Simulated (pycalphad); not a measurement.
All values are pycalphad results on the COST 507 light-alloy database (1999) (1 atm), not direct measurements. These are 1990s assessments: newer ones move some temperatures and phases.

Question: How does the equilibrium phase assembly of Sn-5.1Zr (at.%) change on cooling from 1127 °C to 227 °C?

Answer: 
| T (°C) | phases above | phases below |
|---|---|---|
| 822.2 | LIQUID | LIQUID + SN2ZR |
| 228.9 | LIQUID + SN2ZR | BCT_A5 + SN2ZR |
Changes were sought between steps of 50 K, so a narrower field can be missed.

Database names, with the compositions (at.%) that they take in these runs: SN2ZR: Sn 67 Zr 33. BCT_A5 is bct (Sn).
